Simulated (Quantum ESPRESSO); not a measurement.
# Complex bands of KMgI3 (cubic perovskite type) under compression and tension, part 3 of 4

Wanted: energy, gap and decay constants of KMgI3 (cubic perovskite type) over a range of lattice constants.

Quantum ESPRESSO 7.5; plane-wave DFT, PBE, GBRV ultrasoft pseudopotentials.

So far: The structure; SCF with pw.x, a = 5.41 Å; Complex bands with pwcond.x, a = 5.41 Å.

The structure was built from a prototype and need not be the compound's stable phase.

### Step 4. Self-consistent run, a = 5.583 Å

Input file a1.scf.in:

```
&control
  prefix = 'a1.scf'
  outdir = './out'
  pseudo_dir = './pseudo'
  calculation = 'scf'
  tprnfor = .true.
/
&system
  ibrav = 0
  nat = 5
  ntyp = 3
  ecutwfc = 40
  ecutrho = 200
  occupations = 'fixed'
  nbnd = 24
/
&electrons
  conv_thr = 1e-09
  mixing_beta = 0.6
  electron_maxstep = 120
/
ATOMIC_SPECIES
  K   39.0983  k_pbe_v1.4.uspp.F.UPF
  I   126.9045  i_pbe_v1.uspp.F.UPF
  Mg  24.3050  mg_pbe_v1.4.uspp.F.UPF
CELL_PARAMETERS angstrom
  5.58300000000000 0.00000000000000 0.00000000000000
  0.00000000000000 5.58300000000000 0.00000000000000
  0.00000000000000 0.00000000000000 5.58300000000000
ATOMIC_POSITIONS crystal
  K   0.000000000000 0.000000000000 0.000000000000
  I   0.500000000000 0.500000000000 0.000000000000
  Mg  0.500000000000 0.500000000000 0.500000000000
  I   0.500000000000 0.000000000000 0.500000000000
  I   0.000000000000 0.500000000000 0.500000000000
K_POINTS automatic
  6 6 6 0 0 0
```

Launch:

```sh
$ OMP_NUM_THREADS=1 mpirun -n 4 pw.x -nk 4 -in a1.scf.in > a1.scf.out
```

What it wrote:

```text
[banner, memory and clock lines left out]
Program PWSCF v.7.5 starts
[...]
Message from routine setup:
[...]
number of electrons       =        40.00
     number of Kohn-Sham states=           24
     kinetic-energy cutoff     =      40.0000  Ry
     charge density cutoff     =     200.0000  Ry
[...]
number of k points=    20
[...]
Dense  grid:    56019 G-vectors     FFT dimensions: (  48,  48,  48)
[...]
Starting wfcs are   25 randomized atomic wfcs
[...]
estimated scf accuracy    <       0.19267759 Ry
[...]
estimated scf accuracy    <       0.00618093 Ry
[...]
estimated scf accuracy    <       0.00114758 Ry
[...]
estimated scf accuracy    <       0.00013972 Ry
[...]
estimated scf accuracy    <       0.00002336 Ry
[...]
estimated scf accuracy    <       0.00000061 Ry
[...]
estimated scf accuracy    <       0.00000015 Ry
[...]
estimated scf accuracy    <          3.0E-09 Ry
[...]
highest occupied, lowest unoccupied level (ev):     3.9175    5.2828
!    total energy              =    -379.66401004 Ry
     estimated scf accuracy    <          1.1E-10 Ry
[...]
one-electron contribution =    -149.41123353 Ry
     hartree contribution      =      84.03798272 Ry
     xc contribution           =    -171.47754667 Ry
     ewald contribution        =    -142.81321256 Ry
     convergence has been achieved in   9 iterations
[...]
Total force =     0.000000     Total SCF correction =     0.000000
[...]
```

The job ended after 19 s (4 MPI ranks of Arm Neoverse V2, shared host; peak memory 0.45 GiB; 76 s of CPU time).

Numbers from this step:

```
free energy                          : -5165.5920 eV
valence top, on the run's zero       : 3.918 eV
conduction bottom, on the run's zero : 5.283 eV
gap by band count                    : 1.365 eV
```

### Step 5. Complex band structure, a = 5.583 Å

Input file a1.cbs.in:

```
&inputcond
  outdir = './out'
  prefixl = 'a1.scf'
  band_file = 'a1.cbs'
  ikind = 0
  ewind = 4.0
  epsproj = 1e-05
  nz1 = 7
  energy0 = 5.0
  denergy = -0.2
/
3
  0.00000000 0.00000000 1.00000000
  0.50000000 0.00000000 1.00000000
  0.50000000 0.50000000 1.00000000
31
```

Launch:

```sh
$ OMP_NUM_THREADS=1 mpirun -n 4 pwcond.x -in a1.cbs.in > a1.cbs.out
```

What it wrote:

```text
[banner, memory and clock lines left out]
Program PWCOND v.7.5 starts
[citation notice left out]

[...]
./out/a1.scf.save/

     IMPORTANT: XC functional enforced from input :
     Exchange-correlation= PBE
                           (   1   4   3   4   0   0   0)
     Any further DFT definition will be discarded
     Please, verify this is what you really want

     Check: negative core charge=   -0.000003
     Reading collected, re-writing distributed wavefunctions

===== INPUT FILE containing the left lead =====

     GEOMETRY:

[...]
Right moving states:
   k1(2pi/a)   k2(2pi/a)   E-Ef (eV)
   0.1958730   0.0000000  -0.8000000
   0.1958730   0.0000000  -0.8000000
 Left moving states:
   k1(2pi/a)   k2(2pi/a)   E-Ef (eV)
  -0.1958730   0.0000000  -0.8000000
  -0.1958730   0.0000000  -0.8000000

---  E-Ef =   -1.0000000  k =    0.5000000   0.5000000
---  ie =         31  ik =          3
 Nchannels of the left tip =            2
 Right moving states:
   k1(2pi/a)   k2(2pi/a)   E-Ef (eV)
   0.1502694   0.0000000  -1.0000000
   0.1502694   0.0000000  -1.0000000
 Left moving states:
   k1(2pi/a)   k2(2pi/a)   E-Ef (eV)
  -0.1502694   0.0000000  -1.0000000
  -0.1502694   0.0000000  -1.0000000

[...]
```

Wall time 12 min (4 MPI ranks); peak memory 0.71 GiB.

This step gave:

| Property | Result |
| --- | --- |
| peak of the smallest κ at the zone centre | 0.18 Å⁻¹ |
| peak of the smallest κ at (1/2, 0) | 0.396 Å⁻¹ |
| peak of the smallest κ at (1/2, 1/2) | 0.315 Å⁻¹ |

K across = (0, 0) in the cell's reciprocal vectors; values within 0.0025 1/Å of each other count once, columns are sorted by size at each energy, a dash where no further value was kept. The Im kz of the slowest decaying states by energy, zero at the highest filled level of the SCF mesh:

```
energy (eV)  decay 1 (Å⁻¹)  decay 2 (Å⁻¹)  decay 3 (Å⁻¹)
      -1.00          0.133          0.145          0.501
      -0.80          0.096          0.259          0.436
      -0.60           0.32          0.475          0.638
      -0.40          0.104          0.196          0.358
      -0.20          0.142          0.255          0.384
       0.00          0.164          0.292          0.403
       0.20          0.176          0.318          0.416
       0.40           0.18          0.337          0.401
       0.60          0.176          0.351          0.385
       0.80          0.164          0.361           0.37
       1.00          0.141          0.355          0.369
       1.20          0.101          0.342          0.374
       1.40          0.329          0.377          0.434
       1.60          0.316          0.378           0.43
       1.80          0.302          0.377          0.425
       2.20          0.273          0.369          0.409
       2.40          0.255          0.363          0.399
       2.60          0.235          0.355          0.388
       2.80          0.211          0.346          0.375
       3.00          0.182          0.334           0.36
       3.20          0.142          0.321          0.344
       3.40          0.081          0.305          0.326
       3.60          0.287          0.305           0.47
       3.80          0.035          0.266          0.281
       4.00          0.063          0.241          0.253
       4.20          0.073          0.211           0.22
       4.40          0.073          0.174          0.179
       4.60          0.063          0.122          0.179
       4.80          0.027          0.785           1.15
       5.00          0.764           1.14           1.35
```

### Step 6. SCF with pw.x, a = 5.755 Å

a2.scf.in, as its differences from the input of step 4:

```diff
@@ -1,3 +1,3 @@
 &control
-  prefix = 'a1.scf'
+  prefix = 'a2.scf'
   outdir = './out'
@@ -26,5 +26,5 @@
 CELL_PARAMETERS angstrom
-  5.58300000000000 0.00000000000000 0.00000000000000
-  0.00000000000000 5.58300000000000 0.00000000000000
-  0.00000000000000 0.00000000000000 5.58300000000000
+  5.75500000000000 0.00000000000000 0.00000000000000
+  0.00000000000000 5.75500000000000 0.00000000000000
+  0.00000000000000 0.00000000000000 5.75500000000000
 ATOMIC_POSITIONS crystal
```

Launch:

```sh
$ OMP_NUM_THREADS=1 mpirun -n 4 pw.x -nk 4 -in a2.scf.in > a2.scf.out
```

What it wrote:

```text
[banner, memory and clock lines left out]
Program PWSCF v.7.5 starts
[...]
Message from routine setup:
[...]
number of electrons       =        40.00
     number of Kohn-Sham states=           24
     kinetic-energy cutoff     =      40.0000  Ry
     charge density cutoff     =     200.0000  Ry
[...]
number of k points=    20
[...]
Dense  grid:    61445 G-vectors     FFT dimensions: (  50,  50,  50)
[...]
Starting wfcs are   25 randomized atomic wfcs
[...]
estimated scf accuracy    <       0.20880587 Ry
[...]
estimated scf accuracy    <       0.00727995 Ry
[...]
estimated scf accuracy    <       0.00114839 Ry
[...]
estimated scf accuracy    <       0.00010426 Ry
[...]
estimated scf accuracy    <       0.00002680 Ry
[...]
estimated scf accuracy    <       0.00000076 Ry
[...]
estimated scf accuracy    <       0.00000011 Ry
[...]
estimated scf accuracy    <       0.00000002 Ry
[...]
highest occupied, lowest unoccupied level (ev):     3.0168    4.2799
!    total energy              =    -379.68158137 Ry
     estimated scf accuracy    <          7.8E-11 Ry
[...]
one-electron contribution =    -155.79829515 Ry
     hartree contribution      =      85.99413118 Ry
     xc contribution           =    -171.33247114 Ry
     ewald contribution        =    -138.54494626 Ry
     convergence has been achieved in   9 iterations
[...]
Total force =     0.000000     Total SCF correction =     0.000000
[...]
```

Elapsed: 19 s, on 4 MPI ranks; peak memory 0.41 GiB; 76 s of CPU time.

Read from the output:

| Property | Result |
| --- | --- |
| free energy | -5165.8311 eV |
| valence top, on the run's zero | 3.017 eV |
| conduction bottom, on the run's zero | 4.280 eV |
| gap by band count | 1.263 eV |

The run needed 9 iterations to bring the estimated error under 1e-09 Ry.

### Step 7. Complex bands with pwcond.x, a = 5.755 Å

a2.cbs.in, as its differences from the input of step 5:

```diff
@@ -2,4 +2,4 @@
   outdir = './out'
-  prefixl = 'a1.scf'
-  band_file = 'a1.cbs'
+  prefixl = 'a2.scf'
+  band_file = 'a2.cbs'
   ikind = 0
```

Launch:

```sh
$ OMP_NUM_THREADS=1 mpirun -n 4 pwcond.x -in a2.cbs.in > a2.cbs.out
```

What it wrote:

```text
[banner, memory and clock lines left out]
Program PWCOND v.7.5 starts
[citation notice left out]

[...]
./out/a2.scf.save/

     IMPORTANT: XC functional enforced from input :
     Exchange-correlation= PBE
                           (   1   4   3   4   0   0   0)
     Any further DFT definition will be discarded
     Please, verify this is what you really want

     Check: negative core charge=   -0.000003
     Reading collected, re-writing distributed wavefunctions

===== INPUT FILE containing the left lead =====

     GEOMETRY:

[...]
Right moving states:
   k1(2pi/a)   k2(2pi/a)   E-Ef (eV)
   0.1614036   0.0000000  -0.8000000
   0.1614036   0.0000000  -0.8000000
 Left moving states:
   k1(2pi/a)   k2(2pi/a)   E-Ef (eV)
  -0.1614036   0.0000000  -0.8000000
  -0.1614036   0.0000000  -0.8000000

---  E-Ef =   -1.0000000  k =    0.5000000   0.5000000
---  ie =         31  ik =          3
 Nchannels of the left tip =            2
 Right moving states:
   k1(2pi/a)   k2(2pi/a)   E-Ef (eV)
   0.1091320   0.0000000  -1.0000000
   0.1091320   0.0000000  -1.0000000
 Left moving states:
   k1(2pi/a)   k2(2pi/a)   E-Ef (eV)
  -0.1091320   0.0000000  -1.0000000
  -0.1091320   0.0000000  -1.0000000

[...]
```

The job ended after 7.5 min (4 MPI ranks; peak memory 0.48 GiB; 30 min of CPU time).

This step gave:

- peak of the smallest κ at the zone centre: 0.166 Å⁻¹
- peak of the smallest κ at (1/2, 0): 0.42 Å⁻¹
- peak of the smallest κ at (1/2, 1/2): 0.323 Å⁻¹

K across = (0, 0) in the cell's reciprocal vectors; values within 0.0025 1/Å of each other count once, columns are sorted by size at each energy, a dash where no further value was kept. Table of Im kz of the slowest decaying states by energy, zero at the highest filled level of the SCF mesh:

```
energy (eV)  decay 1 (Å⁻¹)  decay 2 (Å⁻¹)  decay 3 (Å⁻¹)
      -1.00          0.501          0.732           1.01
      -0.80          0.186          0.223          0.491
      -0.60          0.295           0.48          0.599
      -0.40          0.086          0.177          0.351
      -0.20           0.13          0.254          0.387
       0.00          0.153          0.298          0.412
       0.20          0.164          0.328          0.429
       0.40          0.166           0.35          0.417
       0.60           0.16          0.367          0.403
       0.80          0.144           0.38           0.39
       1.00          0.116          0.376          0.389
       1.20           0.06          0.362          0.395
       1.40          0.349            0.4          0.457
       1.60          0.334          0.402          0.453
       1.80          0.319          0.402          0.449
       2.20          0.284          0.397          0.435
       2.40          0.264          0.392          0.426
       2.60          0.239          0.385          0.415
       2.80           0.21          0.377          0.403
       3.00          0.174          0.367           0.39
       3.20          0.122          0.355          0.375
       3.40          0.341          0.357          0.544
       3.60          0.046          0.325          0.338
       3.80          0.075          0.306          0.317
       4.00          0.089          0.285          0.292
       4.20          0.093           0.26          0.264
       4.40           0.09           0.23          0.336
       4.60          0.078          0.188          0.193
       4.80          0.039          0.129          0.143
       5.00          0.045          0.052            0.1
```

K across = (1/2, 0) in the cell's reciprocal vectors; values within 0.0025 1/Å of each other count once, columns are sorted by size at each energy, a dash where no further value was kept. Im kz of the slowest decaying states against energy, zero at the highest filled level of the SCF mesh:

```
energy (eV)  decay 1 (Å⁻¹)  decay 2 (Å⁻¹)  decay 3 (Å⁻¹)
      -1.00          0.308          0.531          0.815
      -0.80          0.324          0.576          0.886
      -0.60          0.123          0.166           0.35
      -0.40          0.215          0.275          0.375
      -0.20          0.268          0.332          0.399
       0.00          0.063          0.306          0.368
       0.20          0.185          0.335          0.393
       0.40          0.248          0.357          0.411
       0.60          0.294          0.375          0.424
       0.80           0.33          0.388          0.432
       1.00           0.36          0.399          0.438
       1.20          0.385          0.407           0.44
       1.40          0.405          0.413          0.441
       1.60          0.417          0.423          0.439
       1.80           0.42          0.435          0.438
       2.20          0.419           0.46          0.582
       2.40          0.407          0.417          0.469
       2.60          0.388          0.413          0.479
       2.80          0.358          0.407          0.448
       3.00           0.31          0.401           0.42
       3.20          0.242          0.393          0.398
       3.40          0.143          0.378          0.383
       3.60          0.358          0.372          0.448
       3.80          0.336           0.36          0.417
       4.00          0.313          0.345          0.379
       4.20          0.286          0.329          0.336
       4.40          0.256          0.284          0.311
       4.60          0.216          0.219           0.29
       4.80          0.088          0.172          0.266
       5.00            0.1          0.207          0.237
```

K across = (1/2, 1/2) in the cell's reciprocal vectors; values within 0.0025 1/Å of each other count once, columns are sorted by size at each energy, a dash where no further value was kept. The Im kz of the slowest decaying states by energy, zero at the highest filled level of the SCF mesh:

```
energy (eV)  decay 1 (Å⁻¹)  decay 2 (Å⁻¹)  decay 3 (Å⁻¹)
      -1.00          0.051          0.387          0.574
      -0.80          0.136          0.579          0.689
      -0.60          0.181          0.581          0.781
      -0.40          0.214          0.581          0.759
      -0.20          0.239          0.579          0.617
       0.00          0.012          0.065          0.259
       0.20           0.16          0.275          0.569
       0.40          0.219          0.288          0.561
       0.60           0.26          0.299          0.552
       0.80          0.291          0.308          0.541
       1.00          0.314          0.529          0.816
       1.20          0.319          0.334          0.516
       1.40          0.322          0.348            0.5
       1.60          0.323          0.359          0.484
       1.80          0.323          0.366          0.465
       2.00          0.321           0.37          0.445
       2.20          0.317          0.371          0.422
       2.40          0.312          0.369          0.397
       2.60          0.305          0.364          0.369
       2.80          0.296          0.337          0.356
       3.00          0.285          0.301          0.345
       3.20          0.258          0.271           0.33
       3.40          0.204          0.255          0.312
       3.60          0.125          0.234          0.288
       3.80          0.209          0.258          0.574
       4.00          0.176          0.218           0.54
       4.20          0.129          0.161          0.499
       4.40          0.021          0.027          0.452
       4.60            0.4          0.446          0.724
       4.80          0.337          0.405          0.706
       5.00          0.249          0.353          0.679
```

### Step 8. SCF with pw.x, a = 5.928 Å

a3.scf.in, as its differences from the input of step 6:

```diff
@@ -1,3 +1,3 @@
 &control
-  prefix = 'a2.scf'
+  prefix = 'a3.scf'
   outdir = './out'
@@ -26,5 +26,5 @@
 CELL_PARAMETERS angstrom
-  5.75500000000000 0.00000000000000 0.00000000000000
-  0.00000000000000 5.75500000000000 0.00000000000000
-  0.00000000000000 0.00000000000000 5.75500000000000
+  5.92800000000000 0.00000000000000 0.00000000000000
+  0.00000000000000 5.92800000000000 0.00000000000000
+  0.00000000000000 0.00000000000000 5.92800000000000
 ATOMIC_POSITIONS crystal
```

Launch:

```sh
$ OMP_NUM_THREADS=1 mpirun -n 4 pw.x -nk 4 -in a3.scf.in > a3.scf.out
```

What it wrote:

```text
[banner, memory and clock lines left out]
Program PWSCF v.7.5 starts
[...]
Message from routine setup:
[...]
number of electrons       =        40.00
     number of Kohn-Sham states=           24
     kinetic-energy cutoff     =      40.0000  Ry
     charge density cutoff     =     200.0000  Ry
[...]
number of k points=    20
[...]
Dense  grid:    67283 G-vectors     FFT dimensions: (  54,  54,  54)
[...]
Starting wfcs are   25 randomized atomic wfcs
[...]
estimated scf accuracy    <       0.22801355 Ry
[...]
estimated scf accuracy    <       0.00867840 Ry
[...]
estimated scf accuracy    <       0.00123530 Ry
[...]
estimated scf accuracy    <       0.00008430 Ry
[...]
estimated scf accuracy    <       0.00000339 Ry
[...]
estimated scf accuracy    <       0.00000022 Ry
[...]
estimated scf accuracy    <          5.4E-09 Ry
[...]
estimated scf accuracy    <          7.0E-09 Ry
[...]
highest occupied, lowest unoccupied level (ev):     2.2274    3.3450
!    total energy              =    -379.68284059 Ry
     estimated scf accuracy    <          1.4E-10 Ry
[...]
one-electron contribution =    -161.90585842 Ry
     hartree contribution      =      87.93427328 Ry
     xc contribution           =    -171.20954058 Ry
     ewald contribution        =    -134.50171487 Ry
     convergence has been achieved in   9 iterations
[...]
Total force =     0.000000     Total SCF correction =     0.000000
[...]
```

The job ended after 19 s (4 MPI ranks; peak memory 0.44 GiB).

Read from the output:

* free energy: -5165.8482 eV
* valence top, on the run's zero: 2.227 eV
* conduction bottom, on the run's zero: 3.345 eV
* gap by band count: 1.118 eV

(Part 3 of 4 ends here.)

[Logs are printed without paths, hosts, clocks, repeated set-up lines and the standing remarks that a program may print on its own settings, such as how far it seeks lower states.]

[Hosts, paths, dates, database ids (printed as entryN), source tags and the programs' standing remarks are cut or masked in the printed files.]

[Maps of the electrostatic potential energy from the unnamed code leave out the sawtooth potential of an applied field or a dipole correction, so their vacuum need not be flat; planar profiles and work functions include it.]
